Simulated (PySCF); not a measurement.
Gas-phase reaction: 4 SiHCl + SiHCl₂ → Si₂H₅ + 3 SiCl₂

Energies from PySCF, thermal terms from the rigid-rotor harmonic-oscillator model, ideal gas at 1 bar. † marks an energy on the PBE0/def2-TZVP geometry and frequencies; other levels use their own. 6-31G* has spherical d functions here. Open shells (unrestricted): SiHCl₂ (multiplicity 2), Si₂H₅ (multiplicity 2); the rest are closed-shell singlets. B3LYP is the form with VWN-RPA correlation. SiHCl, SiHCl₂, Si₂H₅: computed as isolated molecules; such fragments, hydroxides, amides, oligomers or adducts are transient or little studied in the gas. The harmonic model lacks anharmonicity and excited electronic states, which grow with temperature; levels with a mode under 35 cm⁻¹ are left out. Internal rotation in Si₂H₅ is treated as a harmonic vibration of one conformer, which makes the entropy rough.

ΔH° and ΔS° at 298 K: B3LYP/6-31G* -346 kJ, -164 J/K; BLYP/def2-TZVP† -337 kJ, -164 J/K; HF/def2-TZVP† -308 kJ, -164 J/K; M06-2X/def2-TZVP† -350 kJ, -164 J/K.

With the heat capacities included, give log10 K (1 bar) at 500, 600, 800, 1400, 1800 K from B3LYP/6-31G*, BLYP/def2-TZVP†, HF/def2-TZVP†, M06-2X/def2-TZVP†.


```tsv
T (K)	B3LYP/6-31G*	BLYP/def2-TZVP†	HF/def2-TZVP†	M06-2X/def2-TZVP†
500	27.6	26.7	23.7	28.0
600	21.6	20.8	18.4	22.0
800	14.2	13.6	11.7	14.4
1400	4.8	4.4	3.4	4.9
1800	2.0	1.8	0.9	2.2
```
